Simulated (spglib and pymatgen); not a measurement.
An unreduced description of a crystal follows.

```
CELL_PARAMETERS angstrom
     -2.35809     4.08434     0.00000
      4.71619     0.00000     7.17835
      4.71619     0.00000    -7.17835
ATOMIC_POSITIONS crystal
  Cu 0.62055 0.23019 0.25890
  Cu 0.95388 0.31352 0.84223
  Cu 0.62055 0.73019 0.75890
  Cu 0.95388 0.81352 0.34223
  Pb 0.62055 0.98019 0.50890
  Pb 0.95388 0.56352 0.59223
  Pb 0.62055 0.48019 0.00890
  Pb 0.95388 0.06352 0.09223
  Yb 0.28722 0.77186 0.05057
  Yb 0.28722 0.52186 0.30057
  Yb 0.28722 0.27186 0.55057
  Yb 0.28722 0.02186 0.80057
```

**Question.** Determine the space group and list the independent atoms.

**Answer.** Hexagonal, point group 6/mmm, Pearson symbol hP6; the primitive cell holds 6 atoms. Sites, in one of the equivalent choices of origin:

Space group P6₃/mmc (No. 194); a = 4.7162 Å, b = 4.7162 Å, c = 7.1784 Å, α = 90.00°, β = 90.00°, γ = 120.00°

```
atom  site  symmetry       x       y       z
----  ----  --------  ------  ------  ------
Yb      2a      -3m.  0.0000  0.0000  0.0000
Cu      2d      -6m2  0.6667  0.3333  0.2500
Pb      2c      -6m2  0.3333  0.6667  0.2500
```

The structure is the DFT-relaxed one (GGA, GGA+U or r2SCAN) of Materials Project entry mp-1077377. Analysis: spglib and pymatgen, 0.01 Å.
